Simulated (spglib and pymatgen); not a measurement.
Space group Pnma (No. 62); a = 6.761 Å, b = 11.578 Å, c = 11.943 Å, α = β = γ = 90.00°

```
atom  site  symmetry       x       y       z
----  ----  --------  ------  ------  ------
Sr      8d         1  0.3333  0.0706  0.1101
Sr      4c       .m.  0.3444  0.2500  0.4674
Bi      4c       .m.  0.0995  0.7500  0.3734
Cl      8d         1  0.0935  0.0054  0.8542
Cl      4c       .m.  0.0857  0.2500  0.2723
O       8d         1  0.0787  0.1228  0.5483
O       4c       .m.  0.2043  0.2500  0.0103
```

Primitive lattice vectors (Å):
```
 6.7614   0.0000   0.0000
 0.0000  11.5780   0.0000
 0.0000   0.0000  11.9425
```

Question: Give the reciprocal lattice vectors (with 2π) and the volume of the Brillouin zone.

Answer: rows in 1/Å:
```
0.9293  0.0000  0.0000
0.0000  0.5427  0.0000
0.0000  0.0000  0.5261
```

Zone volume 0.2653 Å⁻³.

Question: Reduce the Γ-centred 7×4×4 Monkhorst–Pack mesh by symmetry and time reversal: how many points are left?

Answer: 36 of 112.

The structure is the DFT-relaxed one (GGA, GGA+U or r2SCAN) of Materials Project entry mp-558642. Worked out with spglib and pymatgen to 0.01 Å.
